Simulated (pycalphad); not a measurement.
Effect of Ti content in Ta-Ti

Source of the numbers: pycalphad with the COST 507 light-alloy database (1999); pressure 1 atm. The data set is of 1999 and partly superseded. Phase fractions are per mole of atoms. Diffusion is slow at the low end, where real alloys seldom reach equilibrium.

```csv
alloy,liquidus (K),first solid,solidus (K),phases at 700 K
Ta-2.595Ti (wt.%),…,bcc,…,bcc 1.00
Ta-4.037Ti (wt.%),3072,bcc,2877,bcc 1.00
Ta-5.594Ti (wt.%),2998,bcc,2779,bcc 1.00
Ta-24.36Ti (wt.%),2463,bcc,2287,"bcc 0.55, hcp 0.45"
Ta-41.95Ti (wt.%),2248,bcc,2140,"hcp 0.69, bcc 0.31"
```

Fill in the missing entries.


- Ta-2.595Ti (wt.%), liquidus (K): 3145
- Ta-2.595Ti (wt.%), solidus (K): 2991
